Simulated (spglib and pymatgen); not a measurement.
## Hf₃Zn₃N: a form to analyse

Space group Fd-3m, origin choice 1 (No. 227); a = b = c = 11.921 Å, α = β = γ = 90.00°

```
atom  site  symmetry       x       y       z
----  ----  --------  ------  ------  ------
Hf     48f      2.mm  0.0000  0.0000  0.3137
Zn     32e       .3m  0.3317  0.3317  0.3317
Zn     16c      .-3m  0.1250  0.1250  0.1250
N      16d      .-3m  0.6250  0.6250  0.6250
```

Question: Which lines does a powder of this crystal give with neutron radiation (λ = 1.5401 Å)?

Answer: Simulated powder pattern, neutron, λ = 1.5401 Å (kinematic, ideal powder, no thermal factors, coherent scattering alone; the 30 strongest lines at most, above 1 %, up to 2θ = 90°):

```json
[
 {"2θ (°)": "12.85", "I/Imax (%)": "11", "hkl": "(111)"},
 {"2θ (°)": "24.74", "I/Imax (%)": "14", "hkl": "(311)"},
 {"2θ (°)": "25.86", "I/Imax (%)": "12", "hkl": "(222)"},
 {"2θ (°)": "29.95", "I/Imax (%)": "2.8", "hkl": "(400)"},
 {"2θ (°)": "32.71", "I/Imax (%)": "1.8", "hkl": "(331)"},
 {"2θ (°)": "36.90", "I/Imax (%)": "44", "hkl": "(422)"},
 {"2θ (°)": "39.22", "I/Imax (%)": "100", "hkl": "(333)+(511)"},
 {"2θ (°)": "42.87", "I/Imax (%)": "66", "hkl": "(440)"},
 {"2θ (°)": "45.61", "I/Imax (%)": "11", "hkl": "(442)"},
 {"2θ (°)": "50.74", "I/Imax (%)": "39", "hkl": "(622)"},
 {"2θ (°)": "53.17", "I/Imax (%)": "14", "hkl": "(444)"},
 {"2θ (°)": "54.94", "I/Imax (%)": "31", "hkl": "(711)+(551)"},
 {"2θ (°)": "57.82", "I/Imax (%)": "2.1", "hkl": "(642)"},
 {"2θ (°)": "59.50", "I/Imax (%)": "17", "hkl": "(731)+(553)"},
 {"2θ (°)": "62.23", "I/Imax (%)": "7.9", "hkl": "(800)"},
 {"2θ (°)": "63.84", "I/Imax (%)": "5.0", "hkl": "(733)"},
 {"2θ (°)": "66.48", "I/Imax (%)": "93", "hkl": "(660)+(822)"},
 {"2θ (°)": "68.03", "I/Imax (%)": "13", "hkl": "(555)+(751)"},
 {"2θ (°)": "68.55", "I/Imax (%)": "23", "hkl": "(662)"},
 {"2θ (°)": "70.59", "I/Imax (%)": "15", "hkl": "(840)"},
 {"2θ (°)": "72.10", "I/Imax (%)": "1.4", "hkl": "(753)+(911)"},
 {"2θ (°)": "72.60", "I/Imax (%)": "9.6", "hkl": "(842)"},
 {"2θ (°)": "74.60", "I/Imax (%)": "3.2", "hkl": "(664)"},
 {"2θ (°)": "76.08", "I/Imax (%)": "1.9", "hkl": "(931)"},
 {"2θ (°)": "78.53", "I/Imax (%)": "2.6", "hkl": "(844)"},
 {"2θ (°)": "79.99", "I/Imax (%)": "54", "hkl": "(933)+(755)"},
 {"2θ (°)": "82.41", "I/Imax (%)": "11", "hkl": "(10 2 0)+(862)"},
 {"2θ (°)": "83.86", "I/Imax (%)": "12", "hkl": "(773)+(951)"},
 {"2θ (°)": "84.34", "I/Imax (%)": "48", "hkl": "(10 2 2)+(666)"},
 {"2θ (°)": "87.69", "I/Imax (%)": "2.0", "hkl": "(953)"}
]
```

The structure is the DFT-relaxed one (GGA, GGA+U or r2SCAN) of Materials Project entry mp-722913. (spglib and pymatgen; tolerance 0.01 Å.)
